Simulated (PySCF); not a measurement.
Gas-phase reaction: 4 SiH3I + 6 SiH = SiI4 + 3 c-Si3H6

Method: PySCF energies (xtb for GFN2) plus ideal-gas RRHO corrections (1 bar). † marks an energy on the PBE0/def2-TZVP geometry and frequencies; other levels use their own. MP2 freezes the core. Open shells (unrestricted): SiH (multiplicity 2, electronic degeneracy 4); the rest are closed-shell singlets. GFN2 has no spin-polarisation term. Spin-orbit splitting is ignored; it lowers the true energy and changes the entropy of SiH. I: scalar-relativistic def2 core potential, no spin-orbit coupling. c-Si3H6: computed as isolated molecules; such fragments, hydroxides, amides, oligomers or adducts are transient or little studied in the gas. MP2 isn't extrapolated to the basis-set limit; its ΔH°(298 K) is -1470.2 kJ in def2-SVP and -1589.3 kJ in def2-TZVPP. The harmonic model lacks anharmonicity and excited electronic states, which grow with temperature; levels with a mode under 35 cm⁻¹ are left out. Soft modes under 120 cm⁻¹ make the harmonic entropy rough for SiI4.

```tsv
level	ΔE electronic, kJ	ΔH°(298 K), kJ	ΔS°(298 K), J/K	ΔG°(2500 K), kJ
BLYP/def2-TZVP†	-1385	-1343	-937	817
GFN2-xTB	-1040	-1005	-902	1052
HF/def2-TZVP†	-1041	-999	-937	1161
M06-2X/def2-TZVP†	-1539	-1497	-937	663
MP2/def2-SVP†	-1512	-1470	-937	690
PBE/def2-SVP	-1663	-1622	-930	517
PBE0/def2-TZVP	-1646	-1604	-937	556
LDA/def2-TZVP†	-1962	-1920	-937	240
ωB97M-V/def2-TZVP†	-1559	-1517	-937	642
ωB97X-V/def2-TZVP†	-1642	-1600	-937	559
```
ΔH° is lowest at LDA/def2-TZVP† and highest at HF/def2-TZVP†. No reference value is set beside these.
